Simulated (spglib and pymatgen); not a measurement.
Film: CsHO, Cmc2₁ (No. 36), a = 4.3223 Å, b = 11.3827 Å, c = 4.5043 Å, α = β = γ = 90.00°.

Substrate: Si, Fd-3m, origin choice 1 (No. 227), a = b = c = 5.4437 Å, α = β = γ = 90.00°; face (001).

Problem. Find a small coincidence cell for low-index faces of CsHO on Si (001), and its misfit.

Solution. Several could match; the one computed here: lattice matching after Zur and McGill, cells up to 250 Å², about 3 % in length and 1 % in angle, strain as put on the film; geometry alone, chemistry at the interface ignored.

```json
[
 {"film face": "(100)", "film meshes": "none", "substrate meshes": "–", "area (Å²)": "–", "side 1 (Å)": "–", "side 2 (Å)": "–", "angle (°)": "–", "strain 1 (%)": "–", "strain 2 (%)": "–"},
 {"film face": "(010)", "film meshes": "none", "substrate meshes": "–", "area (Å²)": "–", "side 1 (Å)": "–", "side 2 (Å)": "–", "angle (°)": "–", "strain 1 (%)": "–", "strain 2 (%)": "–"},
 {"film face": "(001)", "film meshes": "none", "substrate meshes": "–", "area (Å²)": "–", "side 1 (Å)": "–", "side 2 (Å)": "–", "angle (°)": "–", "strain 1 (%)": "–", "strain 2 (%)": "–"},
 {"film face": "(110)", "film meshes": "8", "substrate meshes": "15", "area (Å²)": "222.3", "side 1 (Å)": "12.17", "side 2 (Å)": "19.25", "angle (°)": "71.6", "strain 1 (%)": "-0.0", "strain 2 (%)": "+1.2"}
]
```

Si: Structure: Materials Project mp-149, relaxed with DFT.

Structure: Materials Project mp-625136, relaxed with DFT. By spglib and pymatgen, symprec 0.01 Å.
